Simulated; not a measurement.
Band structure of MgH₂ (P1, 3 atoms in the cell).

```
CELL_PARAMETERS angstrom
      0.00000     2.38106     2.38106
      2.38106     0.00000     2.38106
      2.38106     2.38106     0.00000
ATOMIC_POSITIONS crystal
  Mg 0.99713 0.01380 0.96316
  H  0.76024 0.76122 0.73891
  H  0.24263 0.22497 0.29792
```

Computed with PBEsol, PAW files made with PBE (plane waves).

Settings: kpoints.mp_grid.grid = 11 11 11; hamiltonian.xc = pbesol; hamiltonian.pseudopotentials = {kind: paw} (an earlier, softer set of the program's PAW files); scf.occupations.method = fermi_dirac; scf.occupations.width = 0.05 eV; kpoints.band_path.npoints = 8.

The starting cell comes from a database of computed structures (which also holds hypothetical and non-ambient phases and stackings), without a prior relaxation at this level. Its atoms were displaced at random from the sites of space group no. 225.

Levels in eV from the Fermi level, bands 3 to 9:
```
point       3       4      5      6      7     8     9
-----  ------  ------  -----  -----  -----  ----  ----
Γ      -42.97  -42.96  -9.97   1.04   9.04  9.27  9.30
X      -42.98  -42.97  -5.66  -2.32  -0.44  4.58  4.61
W      -42.98  -42.97  -4.49  -4.32   0.86  1.39  9.52
K      -42.99  -42.98  -5.04  -4.00   0.36  4.13  5.36
L      -42.98  -42.97  -5.72  -5.57   6.49  7.16  8.77
U      -42.98  -42.97  -5.01  -4.02   0.26  4.25  5.35
```

Bands cross the Fermi level along this path, so the cell is metallic at this level.

Keys are those of the program.
